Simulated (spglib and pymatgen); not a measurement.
## CaCd$_{3}$: one structure

A powder of CaCd$_{3}$ is hexagonal.

Simulated powder pattern, Cu Kα, λ = 1.54184 Å (kinematic, ideal powder, no thermal factors, no anomalous dispersion; the 18 strongest lines at most, above 1 %, up to 2θ = 90°):

```tsv
2θ (°)	I/Imax (%)
15.26	13
23.49	6.5
26.60	4.7
30.80	25
35.77	100
35.93	22
39.24	2.5
45.13	7.3
48.04	14
54.78	18
64.17	2.6
64.48	17
67.16	13
67.26	18
75.79	3.2
81.98	2.6
84.39	2.6
89.57	6.3
```

Question: Index the lines and give the lattice centring and cell parameters.

Answer: Centring P, a = b = 6.703 Å, c = 4.999 Å, α = β = 90.00°, γ = 120.00°. Lines: 15.26° (1 0 -1 0), 23.49° (1 0 -1 1), 26.60° (1 1 -2 0), 30.80° (2 0 -2 0), 35.77° (2 0 -2 1), 35.93° (0002), 39.24° (1 0 -1 2), 45.13° (2 1 -3 1), 48.04° (2 0 -2 2), 54.78° (2 2 -4 0), 64.17° (4 0 -4 0), 64.48° (2 0 -2 3), 67.16° (4 0 -4 1), 67.26° (2 2 -4 2), 75.79° (4 0 -4 2), 81.98° (3 2 -5 2), 84.39° (2 0 -2 4), 89.57° (4 0 -4 3). The structure behind the pattern has space group P6₃/mmc (No. 194); the lines alone need not fix it.

Coordinates from mp-1183517 of the Materials Project (computed, not measured). By spglib and pymatgen, symprec 0.01 Å.
